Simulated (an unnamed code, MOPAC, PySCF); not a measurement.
Isomers of C3H9N: 1 is CC(C)N, 2 is C(CC)N; one conformer of each (the lowest of an xTB search), B3LYP-D3(BJ)/def2-TZVP minima.
Isomer 1 (charge 0, multiplicity 1, Z-matrix in Å and degrees):
```
C
H 1 1.0952
N 1 1.4676 2 106.26
H 3 1.0142 1 110.55 2 -64.40
H 3 1.0157 4 106.68 1 119.52
C 1 1.5241 2 108.09 3 116.67
H 6 1.0899 1 110.61 2 -59.57
H 6 1.0912 7 108.84 1 -122.34
H 6 1.0945 7 108.08 8 -116.66
C 1 1.5313 2 108.14 3 -122.65
H 10 1.0924 1 110.93 2 61.05
H 10 1.0930 11 107.91 1 122.47
H 10 1.0939 11 107.95 12 116.42
```
Isomer 2 (charge 0, multiplicity 1, Z-matrix in Å and degrees):
```
C
H 1 1.0954
H 1 1.0954 2 106.32
C 1 1.5263 2 109.85 3 118.81
H 4 1.0912 1 111.57 2 -58.31
H 4 1.0927 5 107.70 1 122.16
H 4 1.0927 5 107.70 6 115.69
C 1 1.5300 2 108.88 3 -117.16
H 8 1.0943 1 109.29 2 -180.00
H 8 1.0944 9 106.03 1 -117.69
N 8 1.4615 9 107.80 10 -115.25
H 11 1.0141 8 110.49 9 -64.01
H 11 1.0141 12 106.74 8 120.19
```

No zero-point or thermal terms.

The state that PM6 reach isn't checked.

Codes used: unnamed code; MOPAC for PM6 (differences of heats of formation); PySCF for the dispersion terms. Each number belongs to the level named beside it.

Problem. What is the computed electronic energy of isomer 2 less that of isomer 1 (PM6)?

Solution. 10 kJ/mol
